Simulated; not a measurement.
HOS, SMILES `O[S+]` (lower triplet) (charge 1, multiplicity 3). This triplet lies 0.54 eV below the relaxed singlet at the level composite: frozen-core CCSD(T) with HF/cc-pV5Z and the correlation energy extrapolated as X^-3 from cc-pVQZ and cc-pV5Z, plus CCSDT(Q) minus CCSD(T) in cc-pVDZ // B3LYP-D3(BJ)/def2-TZVP.

Z-matrix (Å, degrees):
```
O
H 1 0.9864
S 1 1.5374 2 122.58
```
Charge +1, spin multiplicity 3.

Problem. Give the natural occupations of the active orbitals, the CASSCF energy and the corrected energy for frozen-core fic-MRCISD+Q@CASSCF(8e,7o)/cc-pVTZ // B3LYP-D3(BJ)/def2-TZVP.

Solution. 
```yaml
natural_occupations: 1.99, 1.98, 1.97, 1.01, 1.00, 0.03, 0.02
CASSCF energy: -472.7229 Ha
corrected_energy: -473.0586 Ha
weight_of_the_reference: 0.917
```
